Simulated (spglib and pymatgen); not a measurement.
## Ba$_{2}$CeHfO$_{6}$ structure problem

Ba₂CeHfO₆: cubic, a = 8.6772 Å, b = 8.6772 Å, c = 8.6772 Å, α = 90.00°, β = 90.00°, γ = 90.00°.

### Question
Give the spacings of the planes (210) and (133) and the angle between them.

### Answer
d(210) = 3.881 Å, d(133) = 1.991 Å, angle between normals 59.1°; both lie in the zone [3 -6 5].

### Question
Compute d for (-1 0 3) and (-2 3 2) and their interplanar angle.

### Answer
d(-1 0 3) = 2.744 Å, d(-2 3 2) = 2.105 Å, angle between normals 52.2°; both lie in the zone [-9 -4 -3].

### Question
Give the spacings of the planes (-1 2 0) and (1 2 -1) and the angle between them.

### Answer
d(-1 2 0) = 3.881 Å, d(1 2 -1) = 3.542 Å, angle between normals 56.8°; both lie in the zone [-2 -1 -4].

The structure is the DFT-relaxed one (GGA, GGA+U or r2SCAN) of Materials Project entry mp-1518368. Analysis: spglib and pymatgen, 0.01 Å.
